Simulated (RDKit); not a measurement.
A run for RDKit: UFF on C3H7B (SMILES C=CBC).

```python
from rdkit import Chem
from rdkit.Chem import AllChem, rdDetermineBonds

blocks = [
'''11

C    -2.11615717    0.12684705    0.21475279
C    -0.84034971    0.53138358    0.25679701
B     0.33127014   -0.47246218    0.25078941
C     1.83554395   -0.05917317    0.29879910
H    -2.36262967   -0.92894462    0.17492896
H    -2.95467776    0.81617466    0.21813071
H    -0.65326928    1.60359028    0.29573913
H     0.05211862   -1.63768351    0.20662966
H     2.36408727   -0.46998818   -0.57010130
H     2.32373946   -0.52560394    1.16323090
H     2.02032417    1.01586002    0.33764673
''',
]
mol = None
for b in blocks:
    f = Chem.MolFromXYZBlock(b)
    rdDetermineBonds.DetermineBonds(f, charge=0)
    mol = f if mol is None else Chem.CombineMols(mol, f)
Chem.SanitizeMol(mol)
print(Chem.MolToSmiles(Chem.RemoveHs(mol)))
ff = AllChem.UFFGetMoleculeForceField(mol, vdwThresh=100.0, ignoreInterfragInteractions=False)
e = ff.CalcEnergy()
print(f'UFF energy {e:.6f} kcal/mol')
```

Program output:

```
C=CBC
UFF energy 3.696595 kcal/mol
```

The run finished.

Cost: about 0.010 core-seconds (a rough figure).
